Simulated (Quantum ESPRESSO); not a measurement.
# GdBRh3: parallel moments in the primitive cell, part 2 of 2

Does GdBRh3 keep a moment from a parallel start?

Quantum ESPRESSO 7.5; PBE with U = 4.8 eV on Gd f (atomic projectors); plane waves with SSSP 1.3 efficiency PBE potentials, no spin-orbit coupling.

So far, absolute magnetization (μB): step 2 (run 1, typed as ferro +) 7.45.

## (3) Run 2, typed as no spin polarisation

The input, pw.in:

```
&CONTROL
  calculation = 'scf'
  prefix = 'pwscf'
  outdir = './tmp'
  pseudo_dir = './pseudo'
  disk_io = 'nowf'
/
&SYSTEM
  ibrav = 0
  nat = 5
  ntyp = 3
  ecutwfc = 60
  ecutrho = 400
  nbnd = 47
  occupations = 'smearing'
  smearing = 'fd'
  degauss = 0.00734986
/
&ELECTRONS
  conv_thr = 1d-08
  electron_maxstep = 150
  mixing_beta = 0.3
/
ATOMIC_SPECIES
Gd    157.2500 Gd.paw.z_18.atompaw.wentzcovitch.v1.2.upf
B      10.8100 b_pbe_v1.4.uspp.F.UPF
Rh    102.9055 Rh_ONCV_PBE-1.0.oncvpsp.upf
CELL_PARAMETERS angstrom
   4.1830000000    0.0000000000    0.0000000000
   0.0000000000    4.1830000000    0.0000000000
   0.0000000000    0.0000000000    4.1830000000
ATOMIC_POSITIONS crystal
Gd      0.0000000000    0.0000000000    0.0000000000
B       0.5000000000    0.5000000000    0.5000000000
Rh      0.0000000000    0.5000000000    0.5000000000
Rh      0.5000000000    0.0000000000    0.5000000000
Rh      0.5000000000    0.5000000000    0.0000000000
K_POINTS automatic
8 8 8 0 0 0
HUBBARD {atomic}
U Gd-4f 4.8000
```

On the command line:

```
> OMP_NUM_THREADS=1 mpirun -n 4 pw.x -nk 4 -in pw.in > pw.out
```

The program printed:

```text
[banner, memory and clock lines left out]
Program PWSCF v.7.5 starts

     file Gd.paw.z_18.atompaw.wentzcovitch.v1.2.upf: wavefunction(s)  6S 0P 5D 0D 4F 0F renormalized
     Message from routine setup:
     using ibrav=0 with symmetry is DISCOURAGED, use correct ibrav instead

     bravais-lattice index     =            0
     lattice parameter (alat)  =       7.9047  a.u.
     unit-cell volume          =     493.9241 (a.u.)^3
     number of atoms/cell      =            5
     number of atomic types    =            3
     number of electrons       =        72.00
     number of Kohn-Sham states=           47
     kinetic-energy cutoff     =      60.0000  Ry
     charge density cutoff     =     400.0000  Ry
     scf convergence threshold =      1.0E-08
     mixing beta               =       0.3000
     number of iterations used =            8  plain     mixing
     Exchange-correlation= PBE
                           (   1   4   3   4   0   0   0)
     Hubbard projectors: atomic
     Hubbard parameters of DFT+U (Dudarev formulation) in eV:
     U(Gd-4f) =  4.8000

     Internal variables: lda_plus_u =T, lda_plus_u_kind = 0

     Internal variables: orbital_resolved =F, hub_pot_fix =F, apply_U = F

     celldm(1)=   7.904724  celldm(2)=   0.000000  celldm(3)=   0.000000
     celldm(4)=   0.000000  celldm(5)=   0.000000  celldm(6)=   0.000000

     crystal axes: (cart. coord. in units of alat)
               a(1) = (   1.000000   0.000000   0.000000 )
               a(2) = (   0.000000   1.000000   0.000000 )
               a(3) = (   0.000000   0.000000   1.000000 )

     reciprocal axes: (cart. coord. in units 2 pi/alat)
               b(1) = (  1.000000  0.000000  0.000000 )
               b(2) = (  0.000000  1.000000  0.000000 )
               b(3) = (  0.000000  0.000000  1.000000 )

     PseudoPot. # 1 for Gd read from file:
     Gd.paw.z_18.atompaw.wentzcovitch.v1.2.upf
     Pseudo is Projector augmented-wave + core cor, Zval = 18.0

     PseudoPot. # 2 for B  read from file:
     b_pbe_v1.4.uspp.F.UPF
     Pseudo is Ultrasoft + core correction, Zval =  3.0

     PseudoPot. # 3 for Rh read from file:
     Rh_ONCV_PBE-1.0.oncvpsp.upf
     Pseudo is Norm-conserving, Zval = 17.0

     atomic species   valence    mass     pseudopotential
     Gd               18.00   157.25000     Gd( 1.00)
     B                 3.00    10.81000     B ( 1.00)
     Rh               17.00   102.90550     Rh( 1.00)

     48 Sym. Ops., with inversion, found

   Cartesian axes

     site n.     atom                  positions (alat units)
         1        Gd     tau(   1) = (   0.0000000   0.0000000   0.0000000  )
         2        B      tau(   2) = (   0.5000000   0.5000000   0.5000000  )
         3        Rh     tau(   3) = (   0.0000000   0.5000000   0.5000000  )
         4        Rh     tau(   4) = (   0.5000000   0.0000000   0.5000000  )
         5        Rh     tau(   5) = (   0.5000000   0.5000000   0.0000000  )

     number of k points=    35  Fermi-Dirac smearing, width (Ry)=  0.0073
                       cart. coord. in units 2pi/alat
        k(    1) = (   0.0000000   0.0000000   0.0000000), wk =   0.0039062
        k(    2) = (   0.0000000   0.0000000   0.1250000), wk =   0.0234375
        k(    3) = (   0.0000000   0.0000000   0.2500000), wk =   0.0234375
        k(    4) = (   0.0000000   0.0000000   0.3750000), wk =   0.0234375
        k(    5) = (   0.0000000   0.0000000  -0.5000000), wk =   0.0117188
        [... 30 further k-points ...]

     Dense  grid:    66875 G-vectors     FFT dimensions: (  54,  54,  54)

     Smooth grid:    31103 G-vectors     FFT dimensions: (  40,  40,  40)

     Initial potential from superposition of free atoms

     starting charge      71.9932, renormalised to      72.0000

     STARTING HUBBARD OCCUPATIONS:

     =================== HUBBARD OCCUPATIONS ===================
     ------------------------ ATOM    1 ------------------------
     Tr[ns(  1)] =   7.00000
     [... lines left out ...]
     Number of occupied Hubbard levels =    7.0000

     Atomic wfc used for Hubbard projectors are NOT orthogonalized

     Starting wfcs are   66 randomized atomic wfcs
     Checking if some PAW data can be deallocated...

     Self-consistent Calculation

     iteration #  1     ecut=    60.00 Ry     beta= 0.30
     Davidson diagonalization with overlap
     ethr =  1.00E-02,  avg # of iterations =  2.3

     =================== HUBBARD OCCUPATIONS ===================
     ------------------------ ATOM    1 ------------------------
     Tr[ns(  1)] =   6.46331
     [... lines left out ...]
     Number of occupied Hubbard levels =    6.4633

     total energy              =   -1339.74021654 Ry
     estimated scf accuracy    <       1.07652426 Ry

     iteration #  2     ecut=    60.00 Ry     beta= 0.30
     Davidson diagonalization with overlap
     ethr =  1.50E-03,  avg # of iterations =  2.2

     total energy              =   -1339.46041864 Ry
     estimated scf accuracy    <      40.65479993 Ry

     [... further iterations left out ...]

     iteration # 21     ecut=    60.00 Ry     beta= 0.30
     Davidson diagonalization with overlap
     ethr =  1.90E-11,  avg # of iterations =  4.3

     total energy              =   -1340.28190271 Ry
     estimated scf accuracy    <       0.00000006 Ry

     iteration # 22     ecut=    60.00 Ry     beta= 0.30
     Davidson diagonalization with overlap
     ethr =  1.90E-11,  avg # of iterations =  1.1

     End of self-consistent calculation

     =================== HUBBARD OCCUPATIONS ===================
     ------------------------ ATOM    1 ------------------------
     Tr[ns(  1)] =   7.47074
     [... lines left out ...]
     Number of occupied Hubbard levels =    7.4707
     [... lines left out ...]
     the Fermi energy is    19.1279 ev

!    total energy              =   -1340.28190271 Ry
     estimated scf accuracy    <          2.0E-10 Ry
     smearing contrib. (-TS)   =      -0.07223556 Ry
     internal energy E=F+TS    =   -1340.20966715 Ry

     The total energy is F=E-TS. E is the sum of the following terms:
     one-electron contribution =    -246.87288456 Ry
     hartree contribution      =     172.53987011 Ry
     xc contribution           =     -91.75822582 Ry
     ewald contribution        =    -708.47798662 Ry
     Hubbard energy            =       0.61457709 Ry
     one-center paw contrib.   =    -466.25501735 Ry

     convergence has been achieved in  22 iterations
```

Elapsed: 77 s, on 4 MPI ranks of Arm Neoverse V1, shared host; peak memory 1.1 GiB; 5.1 min of CPU time.

Read from the output:

| Property | Result |
| --- | --- |
| smearing term TS | 0.9828 eV |
| final state | non-magnetic (no spin polarisation) |

## (4) The states side by side

An order is kept where moments of 0.15 μB or more survive with the typed signs; meshes match where a doubled cell samples the same k points as the first cell.

Orders:

```
               start    final state  typed order kept  energy over the lowest (meV a seeded atom)  largest site moment (μB)  net moment (μB a cell of the first run)  mesh matched  CPU time (s)
             ferro +  ferromagnetic               yes                                           0                     7.034                                     6.89           yes         439.9
no spin polarisation   non-magnetic                 -                                       15719                         0                                        0           yes         305.6
```

## (5) Occupations of the corrected shells in the lowest state

Occupations of the Hubbard shells:

```
block  type  shell  spin  electrons                         occupation numbers
    1    Gd     4f    up      7.002  1.000 1.000 1.000 1.000 1.000 1.000 1.000
    1    Gd     4f  down     0.0579  0.006 0.007 0.007 0.007 0.010 0.010 0.010
```

## (6) Outcome

```
state found                              : ferromagnetic (from ferro +)
largest site moment                      : 7.03 μB
state without moments (under the same U) : 15719 meV a seeded atom higher
```

What this shows: Under a U the spinless run pays the Hubbard penalty of a partly filled shell, so its energy overstates what forming the moments gains. No opposed start was run, so this says nothing of the order that the crystal takes. The 4f shell is half filled, so the spin-only picture is fair. Energies are free energies at an electronic temperature of 1160 K, which lowers moments and differences where the moments are itinerant. In another run degenerate orbitals of a corrected shell are partly filled, so under the U its energy may be too high.

[Logs and program files are shortened in this print: banners, set-up blocks, solver, clock and traceback lines can be left out without a mark of their own.]

[Logs are printed without paths, hosts, clocks, repeated set-up lines and the standing remarks that a program may print on its own settings, such as how far it seeks lower states.]

[Hosts, paths, dates, database ids (printed as entryN), source tags and the programs' standing remarks are cut or masked in the printed files.]

[Where a cell is said to come from a database of computed structures, the database is the Materials Project.]
